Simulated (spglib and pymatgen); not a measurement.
## RbGdS2: one structure

Consider the following.

```cif
data_GdRbS2
_chemical_formula_sum 'Rb1 Gd1 S2'
_space_group_name_H-M_alt 'P 1'
_space_group_IT_number 1
_cell_length_a 8.01792
_cell_length_b 8.01792
_cell_length_c 8.01792
_cell_angle_alpha 29.741
_cell_angle_beta 29.741
_cell_angle_gamma 29.741
loop_
_space_group_symop_operation_xyz
  'x, y, z'
loop_
_atom_site_label
_atom_site_type_symbol
_atom_site_fract_x
_atom_site_fract_y
_atom_site_fract_z
_atom_site_occupancy
Rb1 Rb 0.00000 0.00000 0.00000 1
Gd1 Gd 0.50000 0.50000 0.50000 1
S1 S 0.76870 0.76870 0.76870 1
S2 S 0.23130 0.23130 0.23130 1
```

Question: Determine the space group and list the independent atoms.

Answer: Trigonal, point group -3m, Pearson symbol hR4; the primitive cell holds 4 atoms. Sites, in one of the equivalent choices of origin:

Space group R-3m, hexagonal axes (No. 166); a = 4.115 Å, b = 4.115 Å, c = 22.973 Å, α = 90.00°, β = 90.00°, γ = 120.00°

```csv
atom,site,symmetry,x,y,z
Rb,3a,-3m,0.0000,0.0000,0.0000
Gd,3b,-3m,0.0000,0.0000,0.5000
S,6c,3m,0.0000,0.0000,0.2313
```

Structure: Materials Project mp-7045, relaxed with DFT. By spglib and pymatgen, symprec 0.01 Å.
